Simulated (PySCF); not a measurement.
Gas-phase reaction: Si(OH)4 + 4 C3H4 (cyclic) → vinylsilane + C6H6 + 4 HCHO (formaldehyde)

Computed with PySCF and rigid-rotor harmonic-oscillator thermochemistry at 1 bar. † marks an energy on the PBE0/def2-TZVP geometry and frequencies; other levels use their own. MP2 and CCSD(T) freeze the core. 6-31G* has spherical d functions here. All species are closed-shell singlets. B3LYP is the form with VWN-RPA correlation. MP2 isn't extrapolated to the basis-set limit. CCSD(T) isn't extrapolated to the basis-set limit.

```
level               ΔH°(298 K), kJ
------------------  --------------
B3LYP/6-31G*                  -252
CCSD(T)/def2-SVP†                …
HF/6-31G*                     -276
MP2/def2-SVP†                 -167
PBE/def2-SVP                  -184
PBE0/def2-TZVP                   …
r2SCAN/def2-TZVP†                …
LDA/def2-TZVP†                   …
ωB97M-V/def2-TZVP†             -69
ωB97X-V/def2-TZVP†             -79
```

**Question.** What belongs in the gaps?

**Answer.** 
- CCSD(T)/def2-SVP†, ΔH°(298 K), kJ: -218
- PBE0/def2-TZVP, ΔH°(298 K), kJ: -72
- r2SCAN/def2-TZVP†, ΔH°(298 K), kJ: -79
- LDA/def2-TZVP†, ΔH°(298 K), kJ: -2
